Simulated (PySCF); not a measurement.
PySCF input (CCSD(T)/cc-pVDZ):

```python
from pyscf import gto, scf, mp, cc as ccmod

mol = gto.M(
    atom='''
    F     1.52215281   -0.02449207    0.02666782
    Si    0.00000000    0.00000000    0.00000000
    F    -0.73994970    1.33066329   -0.00835788
    F    -0.78220311   -1.30617122   -0.01830993
    ''',
    basis='cc-pvdz',
    charge=1,
    spin=0,
    verbose=4,
)

mf = scf.RHF(mol)
mf.conv_tol = 1e-10
mf.max_cycle = 100
mf.kernel()
mp2 = mp.MP2(mf, frozen=8).run()
cc = ccmod.CCSD(mf, frozen=8)
cc.max_cycle = 100
cc.kernel()
et = cc.ccsd_t()
print(f'E(CCSD(T)) = {cc.e_tot + et:.9f}')
```

Output:

```
PySCF version 2.14.0

[INPUT] verbose = 4
[INPUT] num. atoms = 4
[INPUT] num. electrons = 40
[INPUT] charge = 1
[INPUT] spin (= nelec alpha-beta = 2S) = 0
[INPUT] symmetry False subgroup None
[INPUT] Mole.unit = angstrom
[INPUT] Symbol           X                Y                Z      unit          X                Y                Z       unit  Magmom
[INPUT]  1 F      1.522152810000  -0.024492070000   0.026667820000 AA    2.876451930637  -0.046283304524   0.050394876139 Bohr   0.0
[INPUT]  2 Si     0.000000000000   0.000000000000   0.000000000000 AA    0.000000000000   0.000000000000   0.000000000000 Bohr   0.0
[INPUT]  3 F     -0.739949700000   1.330663290000  -0.008357880000 AA   -1.398302278954   2.514589182113  -0.015794104182 Bohr   0.0
[INPUT]  4 F     -0.782203110000  -1.306171220000  -0.018309930000 AA   -1.478149651683  -2.468305877589  -0.034600753060 Bohr   0.0

nuclear repulsion = 180.134955355222
number of shells = 20
number of NR pGTOs = 119
number of NR cGTOs = 60
basis = cc-pvdz
ecp = {}

******** <class 'pyscf.scf.hf.RHF'> ********
method = RHF
initial guess = minao
damping factor = 0
level_shift factor = 0
DIIS = <class 'pyscf.scf.diis.CDIIS'>
diis_start_cycle = 1
diis_space = 8
diis_damp = 0
SCF conv_tol = 1e-10
SCF conv_tol_grad = None
SCF max_cycles = 100
direct_scf = True
direct_scf_tol = 1e-13
Set gradient conv threshold to 1e-05
Initial guess from minao.
init E= -587.804524037585
  HOMO = -0.68489807142045  LUMO = -0.0742873616629396  gap/eV = 16.61556
cycle= 1 E= -586.924614856456  delta_E= 0.88  |g|= 0.734  |ddm|= 1.79
  HOMO = -0.928612226596493  LUMO = -0.264045804513273  gap/eV = 18.08377
cycle= 2 E= -587.014687525775  delta_E= -0.0901  |g|= 0.378  |ddm|= 0.931
  HOMO = -0.980891877230909  LUMO = -0.23300618477032  gap/eV = 20.35101
cycle= 3 E= -587.036675893763  delta_E= -0.022  |g|= 0.0591  |ddm|= 0.218
  HOMO = -0.964123186487294  LUMO = -0.21814678738937  gap/eV = 20.29905
cycle= 4 E= -587.037260352843  delta_E= -0.000584  |g|= 0.00727  |ddm|= 0.034
  HOMO = -0.964614658275122  LUMO = -0.217335325634962  gap/eV = 20.33451
cycle= 5 E= -587.037281086151  delta_E= -2.07e-05  |g|= 0.00119  |ddm|= 0.00989
  HOMO = -0.964775591686601  LUMO = -0.217455399769307  gap/eV = 20.33562
cycle= 6 E= -587.037281657922  delta_E= -5.72e-07  |g|= 0.000213  |ddm|= 0.00131
  HOMO = -0.964823408442852  LUMO = -0.217436755515885  gap/eV = 20.33743
cycle= 7 E= -587.037281683517  delta_E= -2.56e-08  |g|= 4.15e-05  |ddm|= 0.00029
  HOMO = -0.964832233110311  LUMO = -0.217433680165406  gap/eV = 20.33775
cycle= 8 E= -587.037281684357  delta_E= -8.41e-10  |g|= 4.37e-06  |ddm|= 5.35e-05
  HOMO = -0.964832855238318  LUMO = -0.217433719109722  gap/eV = 20.33777
cycle= 9 E= -587.037281684368  delta_E= -1.07e-11  |g|= 5.18e-07  |ddm|= 6.34e-06
  HOMO = -0.964832950220336  LUMO = -0.217433750340079  gap/eV = 20.33777
Extra cycle  E= -587.037281684368  delta_E=    0  |g|= 2.46e-07  |ddm|= 5.57e-07
converged SCF energy = -587.037281684368

******** <class 'pyscf.mp.mp2.RMP2'> ********
nocc = 12, nmo = 52
frozen orbitals 8
E(RMP2) = -587.681320856731  E_corr = -0.644039172362441
E(SCS-RMP2) = -587.655662956015  E_corr = -0.618381271646835
E_corr(same-spin) = -0.178229694447802
E_corr(oppo-spin) = -0.465809477914639

******** <class 'pyscf.cc.ccsd.CCSD'> ********
CC2 = 0
CCSD nocc = 12, nmo = 52
frozen orbitals 8
max_cycle = 100
direct = 0
conv_tol = 1e-07
conv_tol_normt = 1e-05
diis_space = 6
diis_start_cycle = 0
diis_start_energy_diff = 1e+09
Init t2, MP2 energy = -587.681320865601  E_corr(MP2) -0.644039181232735
Init E_corr(CCSD) = -0.644039181232756
cycle = 1  E_corr(CCSD) = -0.628169093628894  dE = 0.0158700876  norm(t1,t2) = 0.0698978
cycle = 2  E_corr(CCSD) = -0.644267190569755  dE = -0.0160980969  norm(t1,t2) = 0.0216307
cycle = 3  E_corr(CCSD) = -0.643361917423162  dE = 0.000905273147  norm(t1,t2) = 0.0130545
cycle = 4  E_corr(CCSD) = -0.645312535346328  dE = -0.00195061792  norm(t1,t2) = 0.00455614
cycle = 5  E_corr(CCSD) = -0.645310984467788  dE = 1.55087854e-06  norm(t1,t2) = 0.000689167
cycle = 6  E_corr(CCSD) = -0.645230606453419  dE = 8.03780144e-05  norm(t1,t2) = 0.000272523
cycle = 7  E_corr(CCSD) = -0.645225519287234  dE = 5.08716619e-06  norm(t1,t2) = 5.14243e-05
cycle = 8  E_corr(CCSD) = -0.645227830103262  dE = -2.31081603e-06  norm(t1,t2) = 1.83789e-05
cycle = 9  E_corr(CCSD) = -0.645228983138255  dE = -1.15303499e-06  norm(t1,t2) = 6.93061e-06
cycle = 10  E_corr(CCSD) = -0.645228781773252  dE = 2.01365002e-07  norm(t1,t2) = 1.56398e-06
cycle = 11  E_corr(CCSD) = -0.645228810593346  dE = -2.88200936e-08  norm(t1,t2) = 4.92961e-07
CCSD converged
E(CCSD) = -587.6825104949614  E_corr = -0.6452288105933459
CCSD(T) correction = -0.0119766883875739
E(CCSD(T)) = -587.694487183
```
